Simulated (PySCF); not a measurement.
Method: PBE-D3(BJ)/def2-TZVP // PBE0-D3(BJ)/def2-TZVP (PySCF 2.14.0). All species are isolated molecules in the gas phase. 

Reference species (SMILES): `[CH]C` (lower triplet) (neutral, multiplicity 3).

```yaml
highest_occupied_spin_orbital: -4.66 eV
```

Changed species: `C(#N)[CH]` (lower triplet) (X = cyano, multiplicity 3; the reference has X = methyl, multiplicity 3).

### Question
Give the shifts of the highest occupied spin orbital.

### Answer
the highest occupied spin orbital decreases by 1.96 eV, to -6.62 eV.
